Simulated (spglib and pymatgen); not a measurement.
```cif
data_Ga4O20Sc4Sr8
_chemical_formula_sum 'Sr8 Sc4 Ga4 O20'
_space_group_name_H-M_alt 'Ima2'
_space_group_IT_number 46
_space_group_name_Hall 'I 2 -2a'
_cell_length_a 15.27293
_cell_length_b 5.98076
_cell_length_c 5.75879
_cell_angle_alpha 90.000
_cell_angle_beta 90.000
_cell_angle_gamma 90.000
loop_
_atom_site_label
_atom_site_type_symbol
_atom_site_symmetry_multiplicity
_atom_site_Wyckoff_symbol
_atom_site_fract_x
_atom_site_fract_y
_atom_site_fract_z
_atom_site_occupancy
Sr1 Sr 8 c 0.11140 0.47922 0.00357 1
Sc1 Sc 4 a 0.00000 0.00000 0.99893 1
Ga1 Ga 4 b 0.75000 0.07151 0.03167 1
O1 O 8 c 0.51191 0.24689 0.25081 1
O2 O 8 c 0.14392 0.43260 0.48065 1
O3 O 4 b 0.75000 0.15714 0.35483 1
```

Q: How many optical modes are there at Γ, of which symmetry, and which show in IR and Raman spectra?

A: Point group mm2, 18 atoms in the primitive cell, 54 modes. Γ = 14A1 + 12A2 + 13B1 + 15B2. Acoustic: A1 + B1 + B2. IR active: 13A1 + 12B1 + 14B2. Raman active: 13A1 + 12A2 + 12B1 + 14B2. Silent: none. (Labels as in phonopy's character tables, standard setting.)

The structure is the DFT-relaxed one (GGA, GGA+U or r2SCAN) of Materials Project entry mp-1105158. Worked out with spglib and pymatgen to 0.01 Å.
